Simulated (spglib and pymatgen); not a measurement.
Simulated powder pattern, Fe Kα, λ = 1.93735 Å (kinematic, ideal powder, no thermal factors, no anomalous dispersion; the 14 strongest lines at most, above 1 %, up to 2θ = 90°):

| 2θ (°) | I/Imax (%) |
|---|---|
| 21.44 | 5.7 |
| 23.63 | 23 |
| 29.91 | 6.8 |
| 37.09 | 100 |
| 38.95 | 7.7 |
| 42.81 | 3.8 |
| 48.36 | 4.6 |
| 49.47 | 8.0 |
| 53.84 | 2.9 |
| 59.24 | 4.2 |
| 62.14 | 21 |
| 62.81 | 40 |
| 74.63 | 26 |
| 75.87 | 12 |

Problem. To which candidate does the pattern belong?
A) ZnPS3, C2/m (No. 12), a = 6.0108 Å, b = 10.4102 Å, c = 7.4926 Å, α = γ = 90.00°, β = 105.37°
B) Zn(GaSe2)2, I-4 (No. 82), a = b = 5.5615 Å, c = 10.9532 Å, α = β = γ = 90.00°
C) Sc2ZnS4, Fd-3m, origin choice 1 (No. 227), a = b = c = 10.5004 Å, α = β = γ = 90.00°
D) Zn(GaS2)2, I-4 (No. 82), a = b = 5.3090 Å, c = 10.4155 Å, α = β = γ = 90.00°

Solution. D, Zn(GaS2)2, I-4 (No. 82), a = b = 5.3090 Å, c = 10.4155 Å, α = β = γ = 90.00°

Other candidates: Sc2ZnS4, DFT-relaxed, Materials Project mp-1001012; Zn(GaSe2)2, DFT-relaxed, Materials Project mp-15776; ZnPS3, DFT-relaxed, Materials Project mp-3342.

Structure: Materials Project mp-5350, relaxed with DFT. (spglib and pymatgen; tolerance 0.01 Å.)
